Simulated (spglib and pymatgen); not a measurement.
**Mn$_{3}$Co$_{2}$As$_{3}$Rh in Amm2**

Space group Amm2 (No. 38); a = 3.629 Å, b = 10.678 Å, c = 6.316 Å, α = β = γ = 90.00°

```csv
atom,site,symmetry,x,y,z
Mn,2b,mm2,0.5000,0.5000,0.0936
Mn,4e,m..,0.5000,0.2067,0.2053
Co,4d,m..,0.0000,0.3722,0.3696
As,2b,mm2,0.5000,0.5000,0.4834
As,4d,m..,0.0000,0.3285,0.0086
Rh,2a,mm2,0.0000,0.0000,0.2558
```

In the conventional cell, repeated periodically, the Mn atom at (0.5000, 0.5000, 0.0936) of the first cell is replaced by Sc; no atom relaxes.

What space group results, and how do the sites split?

Orthorhombic, point group mm2 (order 4, from 4), Pearson symbol oP18. Sites in one of the equivalent settings:

Space group Pmm2 (No. 25); a = 3.629 Å, b = 10.678 Å, c = 6.316 Å, α = 90.00°, β = 90.00°, γ = 90.00°

| atom | site | symmetry | x | y | z |
|---|---|---|---|---|---|
| Mn | 1c | mm2 | 0.5000 | 0.0000 | 0.5936 |
| Mn | 2h | m.. | 0.5000 | 0.2933 | 0.7053 |
| Co | 2g | m.. | 0.0000 | 0.1278 | 0.8696 |
| As | 1c | mm2 | 0.5000 | 0.0000 | 0.9834 |
| As | 2g | m.. | 0.0000 | 0.1715 | 0.5086 |
| Rh | 1a | mm2 | 0.0000 | 0.0000 | 0.2558 |
| Sc | 1d | mm2 | 0.5000 | 0.5000 | 0.0936 |
| Mn | 2h | m.. | 0.5000 | 0.2067 | 0.2053 |
| Co | 2g | m.. | 0.0000 | 0.3722 | 0.3696 |
| As | 1d | mm2 | 0.5000 | 0.5000 | 0.4834 |
| As | 2g | m.. | 0.0000 | 0.3285 | 0.0086 |
| Rh | 1b | mm2 | 0.0000 | 0.5000 | 0.7558 |

Coordinates from mp-1221750 of the Materials Project (computed, not measured). (spglib and pymatgen; tolerance 0.01 Å.)
